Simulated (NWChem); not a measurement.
|  | SMILES | formula | geometry optimised at |
|---|---|---|---|
| A | OCC1CC1 | C4H8O | PBE-D3(BJ)/def2-SVP |
| B | [SiH3][C@H]([SiH2]F)F | CH6F2Si2 | PBE0/def2-SVP |
| C | F[SiH2]S[SiH3] | Si2H5SF | PBE0/def2-SVP |
| D | [OH][Ga]([F])[Br] | GaHOBrF | PBE0/def2-SVP |

Question: Rank by dipole moment, lowest first, as NWChem gives it at Hartree-Fock/pcseg-1. Flexible species stand in one conformer each, which need not be the lowest.

Answer: D (0.93 D), C (1.56 D), A (1.90 D), B (2.70 D)
